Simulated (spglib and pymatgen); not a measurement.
CeSiPd$_{2}$ structure problem

Space group Pnma (No. 62); a = 7.699 Å, b = 6.876 Å, c = 5.622 Å, α = β = γ = 90.00°

```tsv
atom	site	symmetry	x	y	z
Ce	4c	.m.	0.0334	0.7500	0.3535
Si	4c	.m.	0.1221	0.2500	0.1539
Pd	8d	1	0.3245	0.0500	0.4062
```

Task: List the strongest reflections for Ag Kα radiation (λ = 0.560885 Å).

Result: Simulated powder pattern, Ag Kα, λ = 0.560885 Å (kinematic, ideal powder, no thermal factors, no anomalous dispersion; the 30 strongest lines at most, above 1 %, up to 2θ = 30°):

| 2θ (°) | d (Å) | I/Imax (%) | hkl |
|---|---|---|---|
| 7.39 | 4.352 | 13 | (011) |
| 9.58 | 3.359 | 23 | (210) |
| 11.16 | 2.883 | 70 | (211) |
| 11.75 | 2.741 | 78 | (121) |
| 12.19 | 2.640 | 70 | (102) |
| 12.56 | 2.564 | 96 | (220) |
| 13.07 | 2.465 | 100 | (112) |
| 13.80 | 2.335 | 93 | (301) |
| 13.81 | 2.333 | 60 | (221) |
| 14.58 | 2.211 | 12 | (311) |
| 14.81 | 2.176 | 15 | (022) |
| 15.19 | 2.122 | 36 | (031) |
| 15.39 | 2.094 | 39 | (122) |
| 15.76 | 2.046 | 49 | (131) |
| 16.37 | 1.969 | 11 | (230) |
| 17.72 | 1.821 | 32 | (401)+(103) |
| 18.33 | 1.760 | 16 | (411)+(113) |
| 18.78 | 1.719 | 16 | (040) |
| 20.08 | 1.609 | 14 | (123)+(421) |
| 21.36 | 1.513 | 33 | (223)+(303) |
| 21.94 | 1.474 | 26 | (430) |
| 22.14 | 1.461 | 44 | (332) |
| 22.29 | 1.451 | 16 | (033) |
| 23.02 | 1.405 | 14 | (004) |
| 23.74 | 1.363 | 14 | (521) |
| 24.11 | 1.343 | 16 | (403) |
| 25.68 | 1.262 | 13 | (251) |
| 25.78 | 1.257 | 27 | (522) |
| 26.31 | 1.232 | 15 | (224)+(304) |
| 26.59 | 1.220 | 23 | (152) |

The structure is the DFT-relaxed one (GGA, GGA+U or r2SCAN) of Materials Project entry mp-1181683. Worked out with spglib and pymatgen to 0.01 Å.
